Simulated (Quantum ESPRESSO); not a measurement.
Input and output of a self-consistent single point for NiSi2 (I4mm, 3 atoms in the cell) (Quantum ESPRESSO).

Method: PBE, PSlibrary ultrasoft (PBE) pseudopotentials (plane waves; Quantum ESPRESSO 7.5).

The change in words: lattice scaled by 0.98; degauss: 0.0073499 Ry → 0.0036749 Ry; K_POINTS: automatic 7 7 7 0 0 0 → automatic 8 8 8 0 0 0. Reference geometry:
```
CELL_PARAMETERS angstrom
      0.00000     2.69688     2.69688
      2.69688     0.00000     2.69688
      2.69688     2.69688     0.00000
ATOMIC_POSITIONS crystal
  Si 0.25000 0.25000 0.25000
  Si 0.75000 0.75000 0.75000
  Ni 0.00927 0.00927 0.99073
```

Reference input (self-consistent single point, DFT, PBE, plane waves, PSlibrary ultrasoft (PBE) pseudopotentials): ecutwfc = 50 Ry; ecutrho = 300 Ry; occupations = smearing; smearing = gauss; degauss = 0.0073499 Ry; potentials = {Si: Si.pbe-n-rrkjus_psl.1.0.0.UPF, Ni: Ni.pbe-n-rrkjus_psl.1.0.0.UPF}; K_POINTS = automatic 7 7 7 0 0 0; conv_thr = 1e-10 Ry; mixing_beta = 0.7. This run's input differs from it in these lines:

```diff
@@ -15,3 +15,3 @@
     smearing = 'gauss'
-    degauss = 0.0073499
+    degauss = 0.0036749
 /
@@ -29,7 +29,7 @@
 K_POINTS automatic
-7 7 7  0 0 0
+8 8 8  0 0 0
 CELL_PARAMETERS angstrom
-   0.00000000     2.69688500     2.69688500
-   2.69688500     0.00000000     2.69688500
-   2.69688500     2.69688500     0.00000000
+   0.00000000     2.64294700     2.64294700
+   2.64294700     0.00000000     2.64294700
+   2.64294700     2.64294700     0.00000000
```

Log, with long lists cut:

```
     Self-consistent Calculation

     iteration #  1     ecut=    50.00 Ry     beta= 0.70

     total energy              =    -123.29673972 Ry
     estimated scf accuracy    <       0.30092040 Ry

     iteration #  2     ecut=    50.00 Ry     beta= 0.70

     total energy              =    -122.79939749 Ry
     estimated scf accuracy    <       6.44782857 Ry

     iteration #  3     ecut=    50.00 Ry     beta= 0.70

     total energy              =    -123.48034937 Ry
     estimated scf accuracy    <       0.00887526 Ry

   [... 6 blocks of this kind left out ...]

     iteration # 10     ecut=    50.00 Ry     beta= 0.70

     total energy              =    -123.48434977 Ry
     estimated scf accuracy    <          5.9E-10 Ry

     iteration # 11     ecut=    50.00 Ry     beta= 0.70
     End of self-consistent calculation

     the Fermi energy is    13.1299 ev

!    total energy              =    -123.48434977 Ry
     estimated scf accuracy    <          3.1E-13 Ry
     smearing contrib. (-TS)   =      -0.00009830 Ry
     internal energy E=F+TS    =    -123.48425147 Ry

     convergence has been achieved in  11 iterations

     Forces acting on atoms (cartesian axes, Ry/au):

     atom    1 type  1   force =     0.00000000    0.00000000    0.01291158
     atom    2 type  1   force =     0.00000000    0.00000000    0.01291158
     atom    3 type  2   force =     0.00000000    0.00000000   -0.02582316

     Total force =     0.031627     Total SCF correction =     0.000000

          total   stress  (Ry/bohr**3)                   (kbar)     P=      153.17
   0.00104638  -0.00000000   0.00000000          153.93       -0.00        0.00
   0.00000000   0.00104638   0.00000000            0.00      153.93        0.00
   0.00000000   0.00000000   0.00103092            0.00        0.00      151.65

   JOB DONE.
```

The run converged in 11 iterations. Against the reference run the free energy rises by 53.0 meV/atom, the pressure goes from 4.18 to 15.32 GPa and the largest force goes from 0.535 to 0.664 eV/Å.

The starting cell has typed, rounded lattice constants, without a prior relaxation at this level. Its lattice was rescaled by up to half a per cent. One atom was moved a little off its site on purpose. For this run, on top of that: lattice scaled by 0.98. Spin polarisation is off. With a pressure of about 15 GPa the cell is away from its equilibrium volume at this level.
